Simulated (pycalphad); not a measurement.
An equivalent pycalphad script:

```python
from pycalphad import Database, equilibrium, calculate, variables as v
import numpy as np
db = Database('COST507.tdb')
comps = ['AL', 'CR', 'VA']
phases = ['AL11CR2', 'AL13CR2', 'AL4CR', 'AL8CR5_H', 'AL8CR5_L', 'AL9CR4_H', 'AL9CR4_L', 'ALCR2', 'BCC_A2', 'FCC_A1', 'LIQUID']
eq = equilibrium(db, comps, phases, {v.X('CR'): 0.0059, v.T: np.arange(1850, 499, -75), v.P: 101325, v.N: 1}, output=['HM', 'SM'])
```

Source of the numbers: pycalphad with the COST 507 light-alloy database (1999); pressure 1 atm. These are 1990s assessments: newer ones move some temperatures and phases. Phase fractions are per mole of atoms. Kinetics are ignored, which matters at the lower temperatures.

Results at three of the temperatures:

```
T = 1550.00 K, P = 101325 Pa, N = 1 mol of atoms
G = -87845 J/mol, H = 48269 J/mol, S = 87.82 J/(mol K)  (SER reference)
chemical potentials (J/mol): Al -87353, Cr -170738
phase             fraction      x(Al)      x(Cr)
LIQUID              1.0000     0.9941     0.0059
```

```
T = 950.00 K, P = 101325 Pa, N = 1 mol of atoms
G = -39464 J/mol, H = 28647 J/mol, S = 71.70 J/(mol K)  (SER reference)
chemical potentials (J/mol): Al -39050, Cr -109252
phase             fraction      x(Al)      x(Cr)
LIQUID              0.9704     0.9980     0.0020
AL13CR2             0.0296     0.8667     0.1333
```

```
T = 725.00 K, P = 101325 Pa, N = 1 mol of atoms
G = -26608 J/mol, H = 11064 J/mol, S = 51.96 J/(mol K)  (SER reference)
chemical potentials (J/mol): Al -26163, Cr -101677
phase             fraction      x(Al)      x(Cr)
FCC_A1              0.9599     0.9994    0.00057
AL13CR2             0.0401     0.8667     0.1333
```

Changes of the phase set, refined by bisection:

```csv
T (°C),phases above,phases below
739.8,LIQUID,AL13CR2 + LIQUID
661.7,AL13CR2 + LIQUID,AL13CR2 + FCC_A1
```

Database names, with the compositions (at.%) that they take in these runs: AL13CR2: Al 87 Cr 13. FCC_A1 is fcc.
